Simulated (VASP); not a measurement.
# How U changes MnAlGe, part 3 of 3

Wanted: how far the results for MnAlGe hang on the Hubbard correction. The start is a cell from a database of measured crystal structures.

VASP 6.6.1, plane waves and PAW; the level of theory is named at each step.

Still holding for the runs below: The magnetic state follows from one typed start and may not be the lowest. The k-mesh is coarse for a metal. A U on the itinerant d states of such a compound is hard to justify; it moves the bands at the Fermi level and favours large moments.

So far, largest spin moment in the PAW sphere (μB): step 2 (series over U, start order fm, U 0, PBEsol) 1.71; step 3 (series over U, start order AFM, U 0, PBEsol) 2.11; step 7 (series over U, start order AFM, U 3, PBEsol, DFT+U) 3.40.

## (9) Series over U, start order AFM, U 6

This step: PBEsol, DFT+U (Mn d 6 eV), spin-polarised from an antiferromagnetic start; plane waves and PAW (Ge_d, Mn_pv, Al) (VASP 6.6.1).

Contents of INCAR:

```
SYSTEM = MnAlGe
PREC = Accurate
ENCUT = 380
EDIFF = 1E-06
NELM = 150
ISMEAR = 1
SIGMA = 0.1
LREAL = .FALSE.
ALGO = Normal
GGA = PS
NBANDS = 40
ISPIN = 2
MAGMOM = 0 0 4 -4 0 0
LDAU = .TRUE.
LDAUTYPE = 1
LDAUL = -1 2 -1
LDAUU = 0 6 0
LDAUJ = 0 0.5 0
LDAUPRINT = 1
LASPH = .TRUE.
LMAXMIX = 4
LORBIT = 11
LWAVE = .FALSE.
LCHARG = .FALSE.
KPAR = 2
AMIX = 0.2
BMIX = 1E-04
AMIX_MAG = 0.8
BMIX_MAG = 1E-04
NEDOS = 1200
```

Contents of POSCAR:

```
MnAlGe
1.0
    3.9140000000      0.0000000000      0.0000000000
    0.0000000000      3.9140000000      0.0000000000
    0.0000000000      0.0000000000      5.9330000000
Ge Mn Al
2 2 2
Direct
    0.0000000000      0.5000000000      0.7200000000
    0.5000000000      0.0000000000      0.2800000000
    0.5000000000      0.5000000000      0.0000000000
    0.0000000000      0.0000000000      0.0000000000
    0.0000000000      0.5000000000      0.2730000000
    0.5000000000      0.0000000000      0.7270000000
```

Contents of KPOINTS:

```
Automatic mesh
0
Gamma
5 5 3
0 0 0
```

Potentials, in the order of the species: Ge_d, Mn_pv and Al (PBE family, release 64).

The run is started by

```
mpirun -np 2 vasp_std
```

Output:

```text
[... set-up lines as in an earlier step ...]
 entering main loop
       N       E                     dE             d eps       ncg     rms          rms(c)
DAV:   1     0.586175117841E+03    0.58618E+03   -0.25667E+04  2544   0.277E+03
DAV:   2     0.573997707473E+02   -0.52878E+03   -0.50367E+03  1920   0.730E+02
DAV:   3    -0.263582247653E+02   -0.83758E+02   -0.81924E+02  2200   0.190E+02
DAV:   4    -0.304121274830E+02   -0.40539E+01   -0.40454E+01  2232   0.464E+01
[...]
DAV:  16    -0.302927389055E+02   -0.63208E-05   -0.22374E-05  1864   0.269E-02    0.154E-02
DAV:  17    -0.302927431857E+02   -0.42801E-05   -0.50847E-06  1992   0.123E-02    0.747E-03
DAV:  18    -0.302927441228E+02   -0.93714E-06   -0.28852E-06  1768   0.132E-02
   1 F= -.30292744E+02 E0= -.30291087E+02  d E =-.497046E-02  mag=     0.0000
```

It took 38 s on 2 MPI ranks of Intel Xeon Platinum 8259CL at 2.50GHz (Skylake/Cascade Lake), shared host; peak memory 0.42 GiB.

Parts of OUTCAR (step 9):

```text
  Total        8.9591270      8.9591270      7.8518468      0.0000000      0.0000000      0.0000000
  in kB      157.9284186    157.9284186    138.4096619      0.0000000      0.0000000      0.0000000
  external PRESSURE =     151.4221663 kB  Pullay stress =       0.0000000 kB

 POSITION                                       TOTAL-FORCE (eV/Angst)
 -----------------------------------------------------------------------------------
      0.00000      1.95700      4.27176         0.000000     -0.000000     -1.329372
      1.95700      0.00000      1.66124        -0.000000     -0.000000      1.329372
      1.95700      1.95700      0.00000         0.000000     -0.000000     -0.000000
      0.00000      0.00000      0.00000         0.000000      0.000000     -0.000000
      0.00000      1.95700      1.61971        -0.000000      0.000000      2.563058
      1.95700      0.00000      4.31329         0.000000     -0.000000     -2.563058
 -----------------------------------------------------------------------------------
    total drift:                                0.000000      0.000000      0.000000

  FREE ENERGIE OF THE ION-ELECTRON SYSTEM (eV)
  ---------------------------------------------------
  free  energy   TOTEN  =       -30.2927441228 eV

  energy  without entropy=      -30.2877736608  energy(sigma->0) =      -30.29108730

 magnetization (x)
# of ion       s       p       d       tot
------------------------------------------
    1        0.000   0.000   0.000   0.000
    2        0.000   0.000   0.000   0.000
    3        0.047   0.070   3.806   3.923
    4       -0.047  -0.070  -3.806  -3.923
    5        0.000   0.000   0.000   0.000
    6        0.000   0.000   0.000   0.000
--------------------------------------------------
tot          0.000   0.000   0.000   0.000

[... 2 parts as in an earlier step ...]

[... 1 further part left out ...]
[key lines of the parts left out:]
E-fermi :   8.3043
```

Energy at zero smearing: -30.29109 eV.

The run ends at a pressure of 15.14 GPa, with forces up to 2.6 eV/Å.

## (10) Series over U, start order fm, U 8

This step: PBEsol, DFT+U (Mn d 8 eV), spin-polarised from a ferromagnetic start; plane waves and PAW (Ge_d, Mn_pv, Al) (VASP 6.6.1).

INCAR, as its differences from that of step 9:

```diff
@@ -12,8 +12,8 @@
 ISPIN = 2
-MAGMOM = 0 0 4 -4 0 0
+MAGMOM = 0 0 4 4 0 0
 LDAU = .TRUE.
-LDAUTYPE = 1
+LDAUTYPE = 2
 LDAUL = -1 2 -1
-LDAUU = 0 6 0
-LDAUJ = 0 0.5 0
+LDAUU = 0 8 0
+LDAUJ = 0 0 0
 LDAUPRINT = 1
```

POSCAR is that of step 9.

KPOINTS is that of step 9.

The run is started by

```
mpirun -np 2 vasp_std
```

Output:

```text
[... set-up lines as in an earlier step ...]
 entering main loop
       N       E                     dE             d eps       ncg     rms          rms(c)
DAV:   1     0.584694765675E+03    0.58469E+03   -0.25933E+04  2576   0.277E+03
DAV:   2     0.598550579022E+02   -0.52484E+03   -0.49951E+03  1920   0.726E+02
DAV:   3    -0.221341207489E+02   -0.81989E+02   -0.80385E+02  2160   0.187E+02
DAV:   4    -0.259160974451E+02   -0.37820E+01   -0.37735E+01  2280   0.449E+01
[...]
DAV:  16    -0.280419701476E+02    0.19680E-06   -0.34466E-05  2024   0.367E-02    0.204E-02
DAV:  17    -0.280419751183E+02   -0.49707E-05   -0.52447E-06  1856   0.156E-02    0.819E-03
DAV:  18    -0.280419754163E+02   -0.29796E-06   -0.19040E-06  1504   0.122E-02
   1 F= -.28041975E+02 E0= -.28042441E+02  d E =0.139780E-02  mag=     7.8033
```

Wall time 38 s (2 MPI ranks); peak memory 0.42 GiB.

OUTCAR, selected parts (step 10):

```text
  Total       12.2890063     12.2890063     11.4503126      0.0000000      0.0000000      0.0000000
  in kB      216.6263875    216.6263875    201.8421825      0.0000000      0.0000000      0.0000000
  external PRESSURE =     211.6983192 kB  Pullay stress =       0.0000000 kB

 POSITION                                       TOTAL-FORCE (eV/Angst)
 -----------------------------------------------------------------------------------
      0.00000      1.95700      4.27176        -0.000000     -0.000000     -2.093822
      1.95700      0.00000      1.66124        -0.000000     -0.000000      2.093822
      1.95700      1.95700      0.00000         0.000000      0.000000     -0.000000
      0.00000      0.00000      0.00000         0.000000     -0.000000     -0.000000
      0.00000      1.95700      1.61971         0.000000     -0.000000      3.037128
      1.95700      0.00000      4.31329         0.000000     -0.000000     -3.037128
 -----------------------------------------------------------------------------------
    total drift:                               -0.000000      0.000000      0.000000

  FREE ENERGIE OF THE ION-ELECTRON SYSTEM (eV)
  ---------------------------------------------------
  free  energy   TOTEN  =       -28.0419754163 eV

  energy  without entropy=      -28.0433732188  energy(sigma->0) =      -28.04244135

 magnetization (x)
# of ion       s       p       d       tot
------------------------------------------
    1        0.002  -0.106  -0.006  -0.110
    2        0.002  -0.106  -0.006  -0.110
    3        0.020   0.038   4.131   4.189
    4        0.020   0.038   4.131   4.189
    5       -0.034  -0.049   0.000  -0.083
    6       -0.034  -0.049   0.000  -0.083
--------------------------------------------------
tot         -0.023  -0.235   8.250   7.992

[... 2 parts as in an earlier step ...]

[... 1 further part left out ...]
[key lines of the parts left out:]
E-fermi :   8.9516
```

Energy at zero smearing: -28.04244 eV.

The run ends at a pressure of 21.17 GPa, with forces up to 3.0 eV/Å.

## (11) Series over U, start order AFM, U 8

This step: PBEsol, DFT+U (Mn d 8 eV), spin-polarised from an antiferromagnetic start; plane waves and PAW (Ge_d, Mn_pv, Al) (VASP 6.6.1).

INCAR, as its differences from that of step 10:

```diff
@@ -12,3 +12,3 @@
 ISPIN = 2
-MAGMOM = 0 0 4 4 0 0
+MAGMOM = 0 0 4 -4 0 0
 LDAU = .TRUE.
```

POSCAR is that of step 10.

KPOINTS is that of step 10.

The run is started by

```
mpirun -np 2 vasp_std
```

Output:

```text
[... set-up lines as in an earlier step ...]
 entering main loop
       N       E                     dE             d eps       ncg     rms          rms(c)
DAV:   1     0.590160084426E+03    0.59016E+03   -0.25700E+04  2552   0.277E+03
DAV:   2     0.615610715760E+02   -0.52860E+03   -0.50343E+03  1920   0.731E+02
DAV:   3    -0.220703419999E+02   -0.83631E+02   -0.81914E+02  2232   0.190E+02
DAV:   4    -0.260478700295E+02   -0.39775E+01   -0.39693E+01  2240   0.458E+01
[...]
DAV:  15    -0.280560271033E+02   -0.26178E-04   -0.81380E-05  2448   0.700E-02    0.269E-02
DAV:  16    -0.280560364659E+02   -0.93626E-05   -0.13587E-05  1928   0.217E-02    0.101E-02
DAV:  17    -0.280560357352E+02    0.73073E-06   -0.50274E-06  2376   0.224E-02
   1 F= -.28056036E+02 E0= -.28054472E+02  d E =-.469213E-02  mag=     0.0000
```

Elapsed: 37 s, on 2 MPI ranks; peak memory 0.42 GiB; 71 s of CPU time.

Parts of OUTCAR (step 11):

```text
  Total       12.1500601     12.1500601     12.1695458      0.0000000     -0.0000000     -0.0000000
  in kB      214.1770927    214.1770927    214.5205800      0.0000000     -0.0000000     -0.0000000
  external PRESSURE =     214.2915885 kB  Pullay stress =       0.0000000 kB

 POSITION                                       TOTAL-FORCE (eV/Angst)
 -----------------------------------------------------------------------------------
      0.00000      1.95700      4.27176         0.000000     -0.000000     -1.815730
      1.95700      0.00000      1.66124         0.000000     -0.000000      1.815730
      1.95700      1.95700      0.00000         0.000000      0.000000      0.000000
      0.00000      0.00000      0.00000         0.000000     -0.000000      0.000000
      0.00000      1.95700      1.61971         0.000000      0.000000      3.157025
      1.95700      0.00000      4.31329         0.000000     -0.000000     -3.157025
 -----------------------------------------------------------------------------------
    total drift:                               -0.000000      0.000000      0.000000

  FREE ENERGIE OF THE ION-ELECTRON SYSTEM (eV)
  ---------------------------------------------------
  free  energy   TOTEN  =       -28.0560357352 eV

  energy  without entropy=      -28.0513436031  energy(sigma->0) =      -28.05447169

 magnetization (x)
# of ion       s       p       d       tot
------------------------------------------
    1        0.000   0.000   0.000   0.000
    2        0.000   0.000   0.000   0.000
    3        0.049   0.077   4.131   4.257
    4       -0.049  -0.077  -4.131  -4.257
    5        0.000   0.000   0.000   0.000
    6        0.000   0.000   0.000   0.000
--------------------------------------------------
tot          0.000   0.000   0.000   0.000

[... 2 parts as in an earlier step ...]

[... 1 further part left out ...]
[key lines of the parts left out:]
E-fermi :   8.4463
```

Energy at zero smearing: -28.05447 eV.

The run ends at a pressure of 21.43 GPa, with forces up to 3.2 eV/Å.

## (12) Summary

This step: DFT+U series, PBEsol; plane waves and PAW (VASP 6.6.1).

Derived from the runs above.

Energies at different U are not comparable. U series, by row:

```
U (eV)  J (eV)  LDAUTYPE  start  energy (eV/atom)  mean moment (μB)  gap on the mesh (eV)  pressure (GPa)
     0       0         -     fm            -6.442             1.713                     0          -6.451
     0       0         -    afm            -6.384             2.112                     0          -3.859
     2       0         2     fm            -5.808             2.609                     0          -1.405
     2       0         2    afm            -5.788             3.091                     0           3.616
     3       0         2     fm             -5.56             3.288                     0           5.677
     3       0         2    afm            -5.545             3.399                     0            7.32
     6     0.5         1     fm            -5.061             3.833                     0           13.79
     6     0.5         1    afm            -5.049             3.923                     0           15.14
     8       0         2     fm            -4.674             4.189                     0           21.17
     8       0         2    afm            -4.676             4.257                     0           21.43
```

## (13) Results

| Quantity | Value |
| --- | --- |
| U = 0 eV, J = 0 eV, fm start | mean size of the moments 1.71 μB |
| U = 0 eV, J = 0 eV, afm start | mean size of the moments 2.11 μB |
| U = 2 eV, J = 0 eV, fm start | mean size of the moments 2.61 μB |
| U = 2 eV, J = 0 eV, afm start | mean size of the moments 3.09 μB |
| U = 3 eV, J = 0 eV, fm start | mean size of the moments 3.29 μB |
| U = 3 eV, J = 0 eV, afm start | mean size of the moments 3.40 μB |
| U = 6 eV, J = 0.5 eV, fm start | mean size of the moments 3.83 μB |
| U = 6 eV, J = 0.5 eV, afm start | mean size of the moments 3.92 μB |
| U = 8 eV, J = 0 eV, fm start | mean size of the moments 4.19 μB |
| U = 8 eV, J = 0 eV, afm start | mean size of the moments 4.26 μB |

**Reading.** For the ferromagnetic start without J, from U = 0 to 8 eV the mean moment goes from 1.71 to 4.19 μB, the cell stays metallic, and the pressure goes from -6.5 to 21.2 GPa. At U = 8 eV the other start ends lower in energy than the ferromagnetic one, so this line doesn't follow the lower state. A jump between neighbouring rows can also mean that the runs ended in different spin or orbital states. U acts inside the PAW spheres, so the same number means something else in a code with other projectors.

[Lines on the potential files, build, host, timing and source positions are cut from VASP's logs without a mark.]

[Logs are printed without paths, hosts, clocks, repeated set-up lines and the standing remarks that a program may print on its own settings, such as how far it seeks lower states.]

[Hosts, paths, dates, database ids (printed as entryN), source tags and the programs' standing remarks are cut or masked in the printed files.]

[In band tables of VASP the shares of atoms and orbitals are scaled to a sum of 1 inside the atoms' spheres.]

[Runs that stopped without an error message from VASP are left out.]
